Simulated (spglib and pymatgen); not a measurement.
```yaml
crystal:
  lattice:
    - [2.18130, 1.25937, 7.11663]
    - [-2.18130, 1.25937, 7.11663]
    - [0.00000, -2.51875, 7.11663]
  atoms:
    - { symbol: Cd, position: [0.50033, 0.50033, 0.50033] }
    - { symbol: Hg, position: [0.99985, 0.99985, 0.99985] }
    - { symbol: Se, position: [0.87420, 0.87420, 0.87420] }
    - { symbol: Se, position: [0.37560, 0.37560, 0.37560] }
```

Task: Compute the reciprocal basis b1, b2, b3 (a_i·b_j = 2π δ_ij).

Result: rows in 1/Å:
```
 1.4402   0.8315   0.2943
-1.4402   0.8315   0.2943
 0.0000  -1.6630   0.2943
```

Zone volume 2.115 Å⁻³.

Task: How many irreducible k-points remain of a Γ-centred 9×9×9 mesh, with time reversal?

Result: 85 of 729.

Coordinates from mp-1226733 of the Materials Project (computed, not measured). Analysis: spglib and pymatgen, 0.01 Å.
